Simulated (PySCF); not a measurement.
Gas-phase reaction: 2 InCl₂ + C₄H₈ (cyclic) → 2 InHCl₂ + C₄H₆ (butadiene)

Energies from PySCF (xtb for GFN2), thermal terms from the rigid-rotor harmonic-oscillator model, ideal gas at 1 bar. † marks an energy on the PBE0/def2-TZVP geometry and frequencies; other levels use their own. MP2 freezes the core. Open shells (unrestricted): InCl₂ (multiplicity 2); the rest are closed-shell singlets. GFN2 has no spin-polarisation term. In: scalar-relativistic def2 core potential, no spin-orbit coupling. InCl₂, InHCl₂: computed as isolated molecules; such fragments, hydroxides, amides, oligomers or adducts are transient or little studied in the gas. MP2 isn't extrapolated to the basis-set limit.

| level | ΔH°(298 K), kJ |
|---|---|
| GFN2-xTB | 139 |
| HF/def2-TZVP† | … |
| MP2/def2-SVP† | … |
| MP2/def2-TZVPP† | -39 |
| PBE0/def2-QZVP† | … |
| PBE0/def2-TZVP | -8 |
| r2SCAN/def2-TZVP† | … |
| ωB97X-V/def2-TZVP† | -36 |

Q: What belongs in the gaps?

A: 
- HF/def2-TZVP†, ΔH°(298 K), kJ: -14
- MP2/def2-SVP†, ΔH°(298 K), kJ: -22
- PBE0/def2-QZVP†, ΔH°(298 K), kJ: -9
- r2SCAN/def2-TZVP†, ΔH°(298 K), kJ: -25
